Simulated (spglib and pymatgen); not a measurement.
# Te$_{4}$MoBr in P-1

Space group P-1 (No. 2); a = 6.8873 Å, b = 8.1075 Å, c = 8.1950 Å, α = 113.74°, β = 102.93°, γ = 101.26°

```csv
atom,site,symmetry,x,y,z
Te,2i,1,0.1224,0.3247,0.1775
Te,2i,1,0.0337,0.8865,0.2191
Te,2i,1,0.4622,0.7687,0.0606
Te,2i,1,0.6121,0.1419,0.3039
Mo,2i,1,0.7824,0.0000,0.0009
Br,2i,1,0.2536,0.4026,0.5797
```

Problem. List all atoms of the conventional cell.

Solution. 12 atoms, in fractional coordinates:

```csv
atom,x,y,z
Te,0.1224,0.3247,0.1775
Te,0.8776,0.6753,0.8225
Te,0.0337,0.8865,0.2191
Te,0.9663,0.1135,0.7809
Te,0.4622,0.7687,0.0606
Te,0.5378,0.2313,0.9394
Te,0.3879,0.8581,0.6961
Te,0.6121,0.1419,0.3039
Mo,0.2176,0.0000,0.9991
Mo,0.7824,0.0000,0.0009
Br,0.2536,0.4026,0.5797
Br,0.7464,0.5974,0.4203
```

Coordinates from mp-29190 of the Materials Project (computed, not measured). Worked out with spglib and pymatgen to 0.01 Å.
